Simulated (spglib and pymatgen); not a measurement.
Simulated powder pattern, Cu Kα1, λ = 1.54056 Å (kinematic, ideal powder, no thermal factors, no anomalous dispersion; the 14 strongest lines at most, above 1 %, up to 2θ = 90°):

```csv
2θ (°),I/Imax (%)
27.07,28
28.03,30
31.71,75
34.73,71
35.50,100
43.47,71
48.08,23
51.16,25
51.96,20
56.80,35
63.16,23
64.87,17
69.34,20
74.60,24
```

**Question.** Which structure gives this pattern?
A) BaSi3Pt, I4mm (No. 107), a = b = 4.4356 Å, c = 10.1108 Å, α = β = γ = 90.00°
B) Pr(SiPt)2, I4/mmm (No. 139), a = b = 4.2615 Å, c = 9.8965 Å, α = β = γ = 90.00°
C) Dy(SiPt)2, P4/nmm, origin choice 1 (No. 129), a = b = 4.1600 Å, c = 9.8733 Å, α = β = γ = 90.00°
D) DySi3Ir, I4mm (No. 107), a = b = 4.1692 Å, c = 9.7771 Å, α = β = γ = 90.00°

**Answer.** C, Dy(SiPt)2, P4/nmm, origin choice 1 (No. 129), a = b = 4.1600 Å, c = 9.8733 Å, α = β = γ = 90.00°

Other candidates: DySi3Ir, DFT-relaxed, Materials Project mp-1070146; Pr(SiPt)2, DFT-relaxed, Materials Project mp-567338; BaSi3Pt, DFT-relaxed, Materials Project mp-1069809.

Coordinates from mp-1080061 of the Materials Project (computed, not measured). Worked out with spglib and pymatgen to 0.01 Å.
